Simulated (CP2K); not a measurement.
Band structure of MgCd₅ (P1, 6 atoms in the cell).

```
MgCd5
1.0
    3.12352     0.00000     0.00000
   -1.56176     2.70505     0.00000
    0.00000     0.00000    15.18262
Mg Cd
1 5
Direct
  0.97789   0.96856   0.99849
  0.67434   0.31662   0.83049
  0.67247   0.33080   0.16705
  0.02384   0.06043   0.66709
  0.97372   0.98506   0.33114
  0.67774   0.33853   0.50574
```

Level of theory: LDA (Pade form), GPW, DZVP-MOLOPT-SR-GTH basis, GTH-PADE potentials (GTH_POTENTIALS) run with CP2K.

Settings: CUTOFF = 1000 Ry; REL_CUTOFF = 40 Ry; SMEAR/METHOD = FERMI_DIRAC; ELECTRONIC_TEMPERATURE = 580.23 K; KPOINTS/SCHEME = MACDONALD 6 6 1 0.08333333333 0.08333333333 0; XC_FUNCTIONAL = PADE; Mg/BASIS_SET = DZVP-MOLOPT-SR-GTH-q10; Mg/POTENTIAL = GTH-PADE-q10; Cd/BASIS_SET = DZVP-MOLOPT-SR-GTH-q12; Cd/POTENTIAL = GTH-PADE-q12; METHOD = GPW; EPS_DEFAULT = 1e-10; EXTRAPOLATION = USE_GUESS; NGRIDS = 5.

The starting cell comes from a database of computed structures (which also holds hypothetical and non-ambient phases and stackings), without a prior relaxation at this level. Its atoms were displaced at random from the sites of space group no. 187. Values carry the incompleteness of an atom-centred basis.

Levels in eV from the Fermi level, bands 32 to 37:
```tsv
point	32	33	34	35	36	37
Γ	-7.77	-5.77	-5.55	-2.39	-1.30	3.07
M	-2.27	-2.20	-2.10	-1.95	-0.11	0.27
K	-0.53	-0.42	-0.39	-0.29	0.10	0.41
A	-7.26	-6.77	-4.03	-3.93	0.51	0.73
L	-2.56	-2.42	-1.79	-1.66	-0.65	-0.18
H	-0.81	-0.53	-0.23	-0.11	0.23	0.42
```

Bands cross the Fermi level along this path, so the cell is metallic at this level.

Higher empty bands are left out: an atom-centred basis made for the valence describes them poorly.
